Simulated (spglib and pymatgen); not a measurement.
Al3Co(W3C)3 structure problem

Here is the system:

```xyz
32
Lattice="7.9474 0.0000 0.0000 -3.9737 6.8826 0.0000 0.0000 0.0000 7.8541" Properties=species:S:1:pos:R:3 pbc="T T T"
Al     3.9737     5.3644     5.8906
Al     0.0000     1.5182     1.9635
Al    -2.6589     6.1235     1.9635
Al     6.6325     0.7591     5.8906
Al     1.3148     0.7591     5.8906
Al     2.6589     6.1235     1.9635
Co     0.0000     0.0000     0.0000
Co     0.0000     0.0000     3.9271
W      0.0000     2.7972     7.2947
W      3.9737     4.0854     0.5595
W      5.5249     1.3986     3.3676
W     -1.5512     5.4840     4.4865
W      1.5512     5.4840     7.2947
W      2.4225     1.3986     0.5595
W      3.9737     4.0854     3.3676
W      0.0000     2.7972     4.4865
W     -1.5512     5.4840     7.2947
W      5.5249     1.3986     0.5595
W      2.4225     1.3986     3.3676
W      1.5512     5.4840     4.4865
W      0.0000     6.1756     1.9635
W      3.9737     0.7070     5.8906
W      2.5991     3.0878     5.8906
W      1.3746     3.7948     1.9635
W     -1.3746     3.7948     1.9635
W      5.3483     3.0878     5.8906
C      1.9868     3.4413     0.0000
C     -1.9868     3.4413     3.9271
C      3.9737     0.0000     0.0000
C      1.9868     3.4413     3.9271
C     -1.9868     3.4413     0.0000
C      3.9737     0.0000     3.9271
```

Task: What is the symmetry of this crystal? Give space group, standard cell and sites.

Result: Hexagonal, point group 6/mmm, Pearson symbol hP32; the primitive cell holds 32 atoms. Sites, in one of the equivalent choices of origin:

Space group P6₃/mmc (No. 194); a = b = 7.9474 Å, c = 7.8541 Å, α = β = 90.00°, γ = 120.00°

| atom | site | symmetry | x | y | z |
|---|---|---|---|---|---|
| Al | 6h | mm2 | 0.1103 | 0.2206 | 0.2500 |
| Co | 2a | -3m. | 0.0000 | 0.0000 | 0.0000 |
| W | 12k | .m. | 0.4064 | 0.2032 | 0.0712 |
| W | 6h | mm2 | 0.1027 | 0.5514 | 0.2500 |
| C | 6g | .2/m. | 0.5000 | 0.5000 | 0.5000 |

Structure: Materials Project mp-1201626, relaxed with DFT. (spglib and pymatgen; tolerance 0.01 Å.)
